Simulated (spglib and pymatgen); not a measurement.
Total pair distribution g(r) of the ideal crystal, all pairs weighted alike, broadened by a Gaussian of σ = 0.08 Å:

```
r (Å) | g(r)
      2.2 |  0.00
      2.3 |  0.01
      2.4 | ## 0.26
      2.5 | ############ 1.73
      2.6 | ################### 2.64
      2.7 | ###### 0.90
      2.8 | # 0.12
      2.9 | #### 0.57
      3.0 | ################# 2.41
      3.1 | ############################## 4.24
      3.2 | ##################### 2.96
      3.3 | ############ 1.76
      3.4 | ####### 1.04
      3.5 | ### 0.49
      3.6 | #### 0.62
      3.7 | ####### 1.04
      3.8 | ####### 0.97
      3.9 | ## 0.26
      4.0 |  0.04
      4.1 | ## 0.22
      4.2 | ### 0.45
      4.3 | ##### 0.72
      4.4 | ############ 1.67
      4.5 | ########### 1.57
      4.6 | ##### 0.71
      4.7 | #### 0.58
      4.8 | ### 0.38
      4.9 | # 0.10
      5.0 | ## 0.35
      5.1 | ######## 1.15
      5.2 | ######### 1.29
      5.3 | ######### 1.29
      5.4 | ########### 1.57
      5.5 | ########### 1.53
      5.6 | ################ 2.29
      5.7 | ################# 2.40
      5.8 | ####### 1.04
      5.9 | ## 0.32
      6.0 | ### 0.41
```

Q: Pick the candidate that matches the pair distribution.
(A) NaGeAu, Imm2 (No. 44), a = 4.4150 Å, b = 7.2192 Å, c = 7.5602 Å, α = β = γ = 90.00°
(B) Na3(GePt)4, I-43m (No. 217), a = b = c = 7.6355 Å, α = β = γ = 90.00°
(C) Na2ZnGe, Cmcm (No. 63), a = 9.1160 Å, b = 7.3668 Å, c = 5.4327 Å, α = β = γ = 90.00°
(D) Na4TlAu, Fmmm (No. 69), a = 5.5374 Å, b = 10.0988 Å, c = 23.7986 Å, α = β = γ = 90.00°

A: A, NaGeAu, Imm2 (No. 44), a = 4.4150 Å, b = 7.2192 Å, c = 7.5602 Å, α = β = γ = 90.00°

Other candidates: Na3(GePt)4, DFT-relaxed, Materials Project mp-21199; Na2ZnGe, DFT-relaxed, Materials Project mp-13520; Na4TlAu, DFT-relaxed, Materials Project mp-31470.

Structure: Materials Project mp-9249, relaxed with DFT. By spglib and pymatgen, symprec 0.01 Å.
